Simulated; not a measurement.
Band structure of V3Re (P1, 4 atoms in the cell).

```yaml
crystal:
  lattice:
    - [0.00000, 3.00145, 3.00145]
    - [3.00145, 0.00000, 3.00145]
    - [3.00145, 3.00145, 0.00000]
  atoms:
    - { symbol: V, position: [0.76781, 0.74881, 0.74758] }
    - { symbol: V, position: [0.25730, 0.24710, 0.25073] }
    - { symbol: V, position: [0.98491, 0.99468, 0.99541] }
    - { symbol: Re, position: [0.48998, 0.50941, 0.50629] }
```

Level of theory: LDA (PW92), PAW files made with PBE (plane waves).

Settings: kpoints.mp_grid.grid = 5 5 5; hamiltonian.xc = lda; hamiltonian.pseudopotentials = {kind: paw} (the program's default PAW files); scf.occupations.method = gaussian; scf.occupations.width = 0.1 eV; kpoints.band_path.npoints = 8.

The starting cell comes from a database of computed structures (which also holds hypothetical and non-ambient phases and stackings), without a prior relaxation at this level. Its atoms were displaced at random from the sites of space group no. 225. Spin-orbit coupling is off. Spin polarisation is off.

Levels in eV from the Fermi level, bands 24 to 31:
| point | 24 | 25 | 26 | 27 | 28 | 29 | 30 | 31 |
|---|---|---|---|---|---|---|---|---|
| Γ | -1.16 | -1.14 | 0.04 | 0.11 | 0.12 | 2.24 | 2.29 | 2.68 |
| X | -0.78 | 0.36 | 0.48 | 0.59 | 0.72 | 1.38 | 1.63 | 1.81 |
| W | -0.98 | -0.63 | -0.46 | -0.39 | -0.24 | 1.46 | 1.58 | 1.66 |
| K | -1.05 | -0.34 | -0.17 | -0.09 | 0.33 | 1.03 | 1.19 | 1.64 |
| L | -1.49 | -1.47 | -0.96 | -0.88 | -0.85 | 2.15 | 2.21 | 2.28 |
| U | -1.04 | -0.36 | -0.19 | -0.07 | 0.34 | 1.03 | 1.20 | 1.62 |

Bands cross the Fermi level along this path, so the cell is metallic at this level.

Keys are those of the program.
